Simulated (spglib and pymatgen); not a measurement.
Space group Pnma (No. 62); a = 7.8036 Å, b = 3.9111 Å, c = 10.5487 Å, α = β = γ = 90.00°

| atom | site | symmetry | x | y | z |
|---|---|---|---|---|---|
| Li | 4c | .m. | 0.0136 | 0.7500 | 0.1087 |
| Sm | 4c | .m. | 0.1393 | 0.2500 | 0.3640 |
| Ge | 4c | .m. | 0.2263 | 0.2500 | 0.0663 |
| Ge | 4c | .m. | 0.1536 | 0.2500 | 0.6849 |

In the conventional cell, repeated periodically, the Ge atom at (0.1536, 0.2500, 0.6849) of the first cell is replaced by Sc; no atom relaxes.

Problem. Which space group has the crystal after this change?

Solution. Monoclinic, point group m (order 2, from 8), Pearson symbol mP16. Geometry alone; nothing is said of energy. Sites in one of the equivalent settings:

Space group Pm (No. 6); a = 7.804 Å, b = 3.911 Å, c = 10.549 Å, α = β = γ = 90.00°

| atom | site | symmetry | x | y | z |
|---|---|---|---|---|---|
| Li | 1a | m | 0.9864 | 0.0000 | 0.8913 |
| Li | 1b | m | 0.0136 | 0.5000 | 0.1087 |
| Li | 1b | m | 0.5136 | 0.5000 | 0.3913 |
| Li | 1a | m | 0.4864 | 0.0000 | 0.6087 |
| Sm | 1a | m | 0.6393 | 0.0000 | 0.1360 |
| Sm | 1b | m | 0.3607 | 0.5000 | 0.8640 |
| Sm | 1b | m | 0.8607 | 0.5000 | 0.6360 |
| Sm | 1a | m | 0.1393 | 0.0000 | 0.3640 |
| Ge | 1a | m | 0.7263 | 0.0000 | 0.4337 |
| Ge | 1b | m | 0.2737 | 0.5000 | 0.5663 |
| Ge | 1b | m | 0.7737 | 0.5000 | 0.9337 |
| Ge | 1a | m | 0.2263 | 0.0000 | 0.0663 |
| Ge | 1a | m | 0.6536 | 0.0000 | 0.8151 |
| Ge | 1b | m | 0.3464 | 0.5000 | 0.1849 |
| Ge | 1b | m | 0.8464 | 0.5000 | 0.3151 |
| Sc | 1a | m | 0.1536 | 0.0000 | 0.6849 |

Coordinates from mp-1188183 of the Materials Project (computed, not measured). Worked out with spglib and pymatgen to 0.01 Å.
